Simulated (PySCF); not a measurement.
Gas-phase reaction: 3 B2H6 + 2 N2 + 2 NH3 → 6 H2BNH2

Method: PySCF energies plus ideal-gas RRHO corrections (1 bar). † marks an energy on the PBE0/def2-TZVP geometry and frequencies; other levels use their own. MP2 freezes the core. 6-31G* has spherical d functions here. All species are closed-shell singlets. H2BNH2: computed as isolated molecules; such fragments, hydroxides, amides, oligomers or adducts are transient or little studied in the gas. MP2 isn't extrapolated to the basis-set limit.

| level | ΔH°(298 K), kJ |
|---|---|
| HF/6-31G* | -596 |
| HF/def2-TZVP† | -602 |
| MP2/def2-SVP† | ___ |
| PBE/def2-TZVP† | -530 |
| PBE0/def2-TZVP | ___ |

Problem. Complete the blanks.

Solution. 
- MP2/def2-SVP†, ΔH°(298 K), kJ: -543
- PBE0/def2-TZVP, ΔH°(298 K), kJ: -558
